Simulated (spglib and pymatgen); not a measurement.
Space group P2₁/m (No. 11); a = 7.758 Å, b = 8.013 Å, c = 9.580 Å, α = γ = 90.00°, β = 108.40°

```json
[
 {"atom": "Tl", "site": "2e", "symmetry": "m", "x": "0.7764", "y": "0.2500", "z": "0.4475"},
 {"atom": "Tl", "site": "2e", "symmetry": "m", "x": "0.2585", "y": "0.7500", "z": "0.0694"},
 {"atom": "Co", "site": "2e", "symmetry": "m", "x": "0.2169", "y": "0.2500", "z": "0.2953"},
 {"atom": "I", "site": "2e", "symmetry": "m", "x": "0.3980", "y": "0.2500", "z": "0.5724"},
 {"atom": "I", "site": "4f", "symmetry": "1", "x": "0.0020", "y": "0.0019", "z": "0.7670"},
 {"atom": "I", "site": "2e", "symmetry": "m", "x": "0.4178", "y": "0.2500", "z": "0.1259"}
]
```

Problem. Do the factor-group analysis of the Γ-point phonons.

Solution. Point group 2/m, 14 atoms in the primitive cell, 42 modes. Γ = 13Ag + 8Bg + 8Au + 13Bu. Acoustic: Au + 2Bu. IR active: 7Au + 11Bu. Raman active: 13Ag + 8Bg. Silent: none. (Labels as in phonopy's character tables, standard setting.)

Problem. State what symmetry allows for the dielectric, piezoelectric and elastic tensors.

Solution. 
```
Item                                                                                                        Result
------------------------  ----------------------------------------------------------------------------------------
Point group                                                                                                    2/m
Centre of inversion                                                                                            yes
Chiral (Sohncke) group                                                                                          no
Spontaneous polarisation                                                                                 forbidden
Dielectric tensor                                                       4 independent; non-zero ε11, ε22, ε33, ε13
Piezoelectric tensor                                                                                      all zero
Elastic tensor            13 independent; non-zero C11, C12, C13, C15, C22, C23, C25, C33, C35, C44, C46, C55, C66
```

(Cartesian frame: b along y, a along x; Voigt indices.)

Coordinates from mp-1208175 of the Materials Project (computed, not measured). By spglib and pymatgen, symprec 0.01 Å.
